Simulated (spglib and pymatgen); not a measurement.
VO in R-3m

Space group R-3m, hexagonal axes (No. 166); a = b = 3.1971 Å, c = 7.1809 Å, α = β = 90.00°, γ = 120.00°

| atom | site | symmetry | x | y | z |
|---|---|---|---|---|---|
| V | 3a | -3m | 0.0000 | 0.0000 | 0.0000 |
| O | 3b | -3m | 0.0000 | 0.0000 | 0.5000 |

Question: Do the factor-group analysis of the Γ-point phonons.

Answer: Point group -3m, 2 atoms in the primitive cell, 6 modes. Γ = 2A2u + 2Eu. Acoustic: A2u + Eu. IR active: A2u + Eu. Raman active: none. Silent: none. (Labels as in phonopy's character tables, standard setting.)

Structure: Materials Project mp-714885, relaxed with DFT. By spglib and pymatgen, symprec 0.01 Å.
